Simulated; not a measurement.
CF3I, SMILES FC(F)(I)F.

Coordinates come from a r2SCAN-D4/def2-SVP optimisation. The def2 effective core potentials stand for the cores of I; spin–orbit coupling is left out.

Two levels are set side by side: PBE/def2-SVPD and CAM-B3LYP/def2-SVPD. Energy differences of separate SCF runs at the same geometry; the states with an electron removed or added have multiplicity 2 and 2. Differences are taken from unrounded values.

```
quantity                           CAM-B3LYP
---------------------------------  ---------
vertical ionisation energy (eV)        10.82
vertical singlet–triplet gap (eV)       4.05
```

**Question.** What does PBE give, and how far is it from CAM-B3LYP? (Estimate from the structure and the level; the computed values follow.)

**Answer.** 
```json
[
 {"quantity": "vertical ionisation energy (eV)", "PBE": "10.55", "PBE minus CAM-B3LYP": "-0.28"},
 {"quantity": "vertical singlet–triplet gap (eV)", "PBE": "4.13", "PBE minus CAM-B3LYP": "0.08"}
]
```
